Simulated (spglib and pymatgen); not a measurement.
Simulated powder pattern, Cu Kα1, λ = 1.54056 Å (kinematic, ideal powder, no thermal factors, no anomalous dispersion; the 14 strongest lines at most, above 1 %, up to 2θ = 90°):

```
2θ (°)  I/Imax (%)
------  ----------
12.38          5.1
21.53          6.4
24.91           23
30.13          5.4
32.69          100
42.39           12
43.88           34
49.80          7.7
55.78           21
62.65           23
71.42          9.8
73.54           18
80.64          5.6
87.74          5.9
```

Question: Pick the candidate that matches the pattern.
(A) Tm2Si3Pd, P6₃/mmc (No. 194), a = b = 8.1637 Å, c = 7.7386 Å, α = β = 90.00°, γ = 120.00°
(B) Nd2Si3Pd, P6₃/mmc (No. 194), a = b = 8.2472 Å, c = 8.5215 Å, α = β = 90.00°, γ = 120.00°
(C) NdSi2Ni9, I4₁/amd, origin choice 1 (No. 141), a = b = 9.7307 Å, c = 6.1444 Å, α = β = γ = 90.00°
(D) Nd3(Si3Pd10)2, Fm-3m (No. 225), a = b = c = 12.3174 Å, α = β = γ = 90.00°

Answer: B, Nd2Si3Pd, P6₃/mmc (No. 194), a = b = 8.2472 Å, c = 8.5215 Å, α = β = 90.00°, γ = 120.00°

Other candidates: Nd3(Si3Pd10)2, DFT-relaxed, Materials Project mp-1209902; NdSi2Ni9, DFT-relaxed, Materials Project mp-1190833; Tm2Si3Pd, DFT-relaxed, Materials Project mp-1208008.

Structure: Materials Project mp-1210018, relaxed with DFT. By spglib and pymatgen, symprec 0.01 Å.
